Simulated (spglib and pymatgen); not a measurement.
This cell was written in a non-standard basis with a shifted origin.

```xyz
10
Lattice="0.0000 5.0300 17.7176 0.0000 2.5150 35.4352 2.1780 1.2575 17.7176" Properties=species:S:1:pos:R:3 pbc="T T T"
As     1.1751     2.8405    23.4703
As     1.1751     5.3555    37.6107
As     1.1751     5.3555    48.2111
As     1.1751     2.8405    34.0652
Cd     1.1751     5.3555    45.5623
In     1.1751     2.8405    31.3810
In     1.1751     5.3555    34.9424
In     1.1751     7.8705    59.7982
In     1.1751     2.8405    20.7755
S      1.1751     5.3555    26.9197
```

Task: Determine the space group and list the independent atoms.

Result: Trigonal, point group 3m, Pearson symbol hR10; the primitive cell holds 10 atoms. Sites, in one of the equivalent choices of origin:

Space group R3m, hexagonal axes (No. 160); a = 4.3561 Å, b = 4.3561 Å, c = 53.1527 Å, α = 90.00°, β = 90.00°, γ = 120.00°

| atom | site | symmetry | x | y | z |
|---|---|---|---|---|---|
| Cd | 3a | 3m | 0.0000 | 0.0000 | 0.0002 |
| In | 3a | 3m | 0.0000 | 0.0000 | 0.6003 |
| In | 3a | 3m | 0.0000 | 0.0000 | 0.2000 |
| In | 3a | 3m | 0.0000 | 0.0000 | 0.7999 |
| In | 3a | 3m | 0.0000 | 0.0000 | 0.3990 |
| As | 3a | 3m | 0.0000 | 0.0000 | 0.9504 |
| As | 3a | 3m | 0.0000 | 0.0000 | 0.5498 |
| As | 3a | 3m | 0.0000 | 0.0000 | 0.1498 |
| As | 3a | 3m | 0.0000 | 0.0000 | 0.7492 |
| S | 3a | 3m | 0.0000 | 0.0000 | 0.3509 |

Structure: Materials Project mp-1226798, relaxed with DFT. (spglib and pymatgen; tolerance 0.01 Å.)
